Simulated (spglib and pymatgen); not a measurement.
Simulated powder pattern, Cu Kα1, λ = 1.54056 Å (kinematic, ideal powder, no thermal factors, no anomalous dispersion; the 14 strongest lines at most, above 1 %, up to 2θ = 90°):

| 2θ (°) | I/Imax (%) |
|---|---|
| 20.53 | 7.2 |
| 20.59 | 69 |
| 24.17 | 100 |
| 25.28 | 15 |
| 29.24 | 9.4 |
| 31.98 | 16 |
| 32.75 | 64 |
| 36.07 | 30 |
| 47.00 | 27 |
| 49.51 | 24 |
| 56.35 | 13 |
| 56.45 | 20 |
| 62.76 | 15 |
| 76.52 | 8.7 |

**Question.** To which candidate does the pattern belong?
(A) Ti3V2Cr(PO4)6, R3, hexagonal axes (No. 146), a = b = 8.5621 Å, c = 20.5380 Å, α = β = 90.00°, γ = 120.00°
(B) CaTiCr(PO4)3, R3c, hexagonal axes (No. 161), a = b = 8.6353 Å, c = 21.9413 Å, α = β = 90.00°, γ = 120.00°
(C) TiMnCr(PO4)3, R3c, hexagonal axes (No. 161), a = b = 8.6185 Å, c = 21.2044 Å, α = β = 90.00°, γ = 120.00°

**Answer.** C, TiMnCr(PO4)3, R3c, hexagonal axes (No. 161), a = b = 8.6185 Å, c = 21.2044 Å, α = β = 90.00°, γ = 120.00°

Other candidates: CaTiCr(PO4)3, DFT-relaxed, Materials Project mp-1044314; Ti3V2Cr(PO4)6, DFT-relaxed, Materials Project mp-1101282.

The structure is the DFT-relaxed one (GGA, GGA+U or r2SCAN) of Materials Project entry mp-725932. By spglib and pymatgen, symprec 0.01 Å.
